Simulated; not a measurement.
## Unnamed-code run on CrCdF6 (P1, 8 atoms in the cell): self-consistent single point

Level of theory: LDA (PW92), default PAW files made with PBE (plane waves; the unnamed code).

Input as run:

Input for the unnamed code:
```yaml
# CrCdF6
crystal:
  lattice:
    - [2.542770, 1.468069, 4.704293]
    - [-2.542770, 1.468069, 4.704293]
    - [0.000000, -2.936138, 4.704293]
  atoms:
    - { symbol: Cr, position_ang: [0.022209, -0.022673, -0.027125], spin: 3.0 }
    - { symbol: Cd, position_ang: [-0.050039, 0.051067, 7.050202] }
    - { symbol: F, position_ang: [0.991879, -1.509019, 8.323574] }
    - { symbol: F, position_ang: [-1.078526, 1.525045, 5.835210] }
    - { symbol: F, position_ang: [0.810635, 1.628450, 8.318112] }
    - { symbol: F, position_ang: [-0.770162, -1.672320, 5.768969] }
    - { symbol: F, position_ang: [-1.841388, -0.143671, 8.336162] }
    - { symbol: F, position_ang: [1.915395, 0.143129, 5.789983] }
basis:
  ecutwfc: 420.0 eV
kpoints:
  mp_grid: { grid: [4, 4, 4], shift: [0.5, 0.5, 0.5] }
hamiltonian:
  xc: lda
  pseudopotentials: { kind: paw }
magnetization:
  spin_polarized: true
scf:
  occupations: { method: methfessel_paxton, width: 0.05 eV }
output:
  forces: true
  eigenvalues: true
  stress: true
```

The program printed (abridged):

```
WARN dft: RAYON_NUM_THREADS=1 ignored (pool sized by the plan → 1); use --threads N
Pseudopotentials: kind: paw
Pseudopotential: Cr, paw, valence charge 14
Pseudopotential: Cd, paw, valence charge 20
Pseudopotential: F, paw, valence charge 7
Crystal: 8 atoms, lattice volume = 105.366 Å³
Basis set: ecut = 420 eV, 2097 PW (Γ)
Bands: 48, of which v1, the nominal top of the filled ones, is band 38 counted from 1 (37 counted from 0)
Symmetry: 1 space group operations
Space group: P1 (ITA 1), of the structure as read, at distance tolerance 4.7e-5 Å
Magnetic group: BNS 1.1 (UNI 1), of the structure as read, at distance tolerance 4.7e-5 Å
k-points: 32 of 64 (time reversal used)
PAW frozen core: Cr, regenerated for the run's functional, and the local potential with it
PAW frozen core: Cd, regenerated for the run's functional, and the local potential with it
PAW frozen core: F, regenerated for the run's functional, and the local potential with it
Initial density: superposition of atomic densities (chi_scale 0.1, normalization cell, long waves kept (reshape's long-wave potential 0.11 eV rms))
Starting moments: Σ|m| = 3 μB on 1 of 8 sites
Initial wavefunctions: pseudopotential atomic-orbital guess
Eigensolver: davidson
Functional: x = slater, c = lda
SCF iter   1: F=—  HF=-16214.691908 eV  |F-HF|=—  |Δ(HF+E_count)|=         —  Δρ=8.91e-2 (↑8.67e-2 ↓8.91e-2)  dr2=2.78e1  dr2_m=3.06e-1  M=2.000 μB ∫|m|=2.182 μB  β_m=0.30  ethr=3.10e-3  ⟨swp⟩=6.0  Hψ=11852  notcnv=0
Mixer restart at iter 1: flushing history
all-band conjugate gradients solve this SCF's bands
preconditioner: auto → Kerker (q_TF=auto, 2.584 Å⁻¹)
spin=Collinear: Kerker preconditioning applied to the charge; magnetization (m = ρ↑ − ρ↓) channel mixes plain (no charge-response kernel on spin).
SCF iter   2: F=—  HF=-16208.327392 eV  |F-HF|=—  |Δ(HF+E_count)|=    6.36e0  Δρ=4.49e-2 (↑4.49e-2 ↓4.32e-2)  dr2=8.90e0  dr2_m=1.73e-1  M=2.000 μB ∫|m|=2.154 μB  β_m=0.44  ethr=3.10e-3  ⟨swp⟩=3.0  Hψ=6774  notcnv=0  defer=191
   [... lines left out ...]
SCF iter  14: F=—  HF=-16204.922281 eV  |F-HF|=—  |Δ(HF+E_count)|=   4.81e-7  S|Δr|=    0.00e0  Δρ=4.69e-5 (↑4.69e-5 ↓3.40e-5)  dr2=4.26e-6  dr2_m=5.06e-7  M=2.000 μB ∫|m|=2.157 μB  β_m=0.59  ethr=1.62e-8  ⟨swp⟩=2.2  Hψ=4137  notcnv=0  defer=233
SCF iter  15: F=—  HF=-16204.922281 eV  |F-HF|=—  |Δ(HF+E_count)|=   1.29e-7  S|Δr|=    0.00e0  Δρ=1.97e-5 (↑1.97e-5 ↓8.48e-6)  dr2=8.77e-7  dr2_m=7.76e-8  M=2.000 μB ∫|m|=2.157 μB  β_m=0.71  ethr=5.61e-9  ⟨swp⟩=2.3  Hψ=3652  notcnv=0  defer=233
SCF iter  16: F=—  HF=-16204.922281 eV  |F-HF|=—  |Δ(HF+E_count)|=   6.23e-8  S|Δr|=    0.00e0  Δρ=1.55e-5 (↑1.55e-5 ↓6.11e-6)  dr2=3.92e-7  dr2_m=4.49e-8  M=2.000 μB ∫|m|=2.157 μB  β_m=0.64  ethr=1.15e-9  ⟨swp⟩=2.1  Hψ=4642  notcnv=0  defer=233
SCF iter  17: F=-16204.922281 eV  HF=-16204.922281 eV  |F-HF|=2.56e-8  |Δ(HF+E_count)|=   4.02e-8  S|Δr|=    0.00e0  Δρ=4.11e-6 (↑4.11e-6 ↓2.89e-6)  dr2=5.93e-8  dr2_m=4.10e-9  M=2.000 μB ∫|m|=2.157 μB  ethr=1.32e-10  ⟨swp⟩=10.0  Hψ=14257  notcnv=0
SCF 1 converged in 17 iterations: F = -16204.922281 eV  dr2 = 5.93e-8
Stability not checked (fill_not_monotonic)
SCF converged after 17 iterations
Magnetization: 2.0000 μB (39.0000 up, 37.0000 down)
Absolute magnetization: 2.1668 μB (∫|ρ↑−ρ↓|, with the PAW one-centre terms)
Spin contamination: 0.0318 ħ² per cell (⟨S²⟩ above its minimum at these occupations)
Per-site moments (μB) at R_I (Å): [(1.6004554259673442, 0.7556990922033645), (0.00021450601444287368, 0.894906577765402), (0.004121137623021757, 0.78202238735231), (0.006853272808806025, 0.7636120603799039), (0.007018184706786254, [...]
Free energy (F): -16204.922281 eV
Harris-Foulkes:  -16204.922281 eV  (|F-HF|=2.56e-8)
Internal energy: -16204.923316 eV  (E = F + TS)
E sigma→0 (E₀):  -16204.922540 eV
Entropy (-TS):   0.001036 eV (0.129 meV/atom)
Fermi energy:    4.242671 eV
Step filling:    the computed levels leave a gap of 0.0007 eV = 0.0 smearing widths
--- Per-component energies (eV) ---
  E_band       = -1121.809249
  E_kinetic    = 2062.968809
  E_local      = -9343.753779  (includes V_loc(G=0)·N_el)
  E_nonlocal   = 578.163540
  E_hartree    = 3876.954066
  E_xc         = -774.200831
  E_vxc        = -994.655920  (∫ρ·V_xc dr)
  E_paw        = -6210.569123  (= ΣΔE_a)
  E_vpaw       = -1178.445032  (= ΣTr[D̂ρ^β])
  E_aug_tail   = 0.012489  (compensation charges beyond the density's cutoff)
  E_ewald      = -6396.309691
  E_core_change = 1.811204  (= ΣΔE_core)
  E_smearing   = 0.001036  (= −TS)
  E_closure    = -0.000000  (closes the sum)
  Σ components = -16204.922281   (vs F -16204.922281, Δ=0.00e0)
--- Forces (eV/Å), atoms counted from 1 ---
  atom   1  Cr    -0.77431750     0.31722429     0.41304010
  atom   2  Cd     0.37795310    -0.51488362    -0.14343011
   [... lines left out ...]
--- Stress (GPa, compression-positive) ---
       -8.312574       0.750000      -0.805290
        0.749998      -8.226645      -0.295039
       -0.805289      -0.295037      -8.896541
  P = ⅓ Tr σ = -8.4786 GPa (-84.786 kbar)
  The stress holds the Pulay correction. Without it, at fixed plane waves, as pw.x and ABINIT print it: P = -9.5285 GPa
--- Band table (eV; the first three rows and the last of 64) ---
  k-point 0 ↑: bands = ["-95.8830", "-68.7325", "-57.0732", "-57.0600", "-57.0519", "-40.4490", "-40.3775", "-40.2988", "-18.3479", "-17.7988", "-17.7665", "-17.5134", "-17.3881", "-17.3047", "-3.1462", "-3.1225", "-2.4979", "-2.4182", "-2.3994", [...]
  k-point 1 ↑: bands = ["-95.8830", "-68.7325", "-57.0732", "-57.0600", "-57.0519", "-40.4490", "-40.3776", "-40.2988", "-18.2403", "-17.8150", "-17.7720", "-17.5672", "-17.4206", "-17.3193", "-3.0846", "-2.9260", "-2.3907", "-2.3741", "-2.2908", [...]
  k-point 2 ↑: bands = ["-95.8830", "-68.7325", "-57.0732", "-57.0600", "-57.0519", "-40.4490", "-40.3776", "-40.2988", "-18.1464", "-17.8600", "-17.7647", "-17.5937", "-17.4534", "-17.3246", "-2.9558", "-2.8810", "-2.3987", "-2.2701", "-2.2277", [...]
  k-point 31 ↓: bands = ["-95.8849", "-66.6697", "-57.0745", "-57.0612", "-57.0535", "-38.5600", "-38.3899", "-38.2192", "-18.1489", "-17.7987", "-17.7230", "-17.5625", "-17.4014", "-17.3380", "-2.9300", "-2.8528", "-2.3841", "-2.2628", "-2.2259", [...]
```

The run converged in 17 iterations.

The starting cell comes from a database of computed structures (which also holds hypothetical and non-ambient phases and stackings), without a prior relaxation at this level. Its atoms were displaced at random from the sites of space group no. 148. With one magnetic atom in the cell only a parallel order is possible. With a pressure of about -8 GPa the cell is away from its equilibrium volume at this level. Forces in this geometry exceed 1 eV/Å. The unnamed code's pressure includes its estimate of the finite-basis (Pulay) stress. Without the estimate this run gives -9.53 GPa.

Cost on one core of a shared machine: roughly 50 s.
